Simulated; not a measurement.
The molecule CoH, multiplicity 5 (not the ground state: that is measured with 2S+1 = 3). No spin–orbit coupling. Co is treated without relativity.

Constants: fifth-degree fit in 1/R to seven points, most abundant isotopes. Runs in def2 and cc sets follow the lowest solution found near the PBE0 minimum.

Correlated levels freeze the inner cores; with def2 sets outer-core shells near the valence are correlated too.

Run with Gaussian orbitals. Each number belongs to the level named beside it.

Energies at CCSD(T)/def2-TZVPP:

```tsv
R (Å)	E (hartree)
1.514413	-1382.52827689
1.555123	-1382.52990676
1.592576	-1382.53068356
1.634915	-1382.53085603
1.677253	-1382.53039650
1.726105	-1382.52922087
1.783099	-1382.52714910
```

Q: With a reduced mass of 0.9909 u, find the minimum, the force constant and the constants.

A: A fifth-degree polynomial in 1/R puts the minimum at r_e = 1.6242 Å with force constant 160 N/m. Then ω_e = (1/2πc)√(k/μ) = 1657 cm⁻¹ and B_e = h/(8π²cμr_e²) = 6.449 cm⁻¹; the cubic and quartic terms give α_e = 0.20 and ω_e x_e = 32 cm⁻¹.
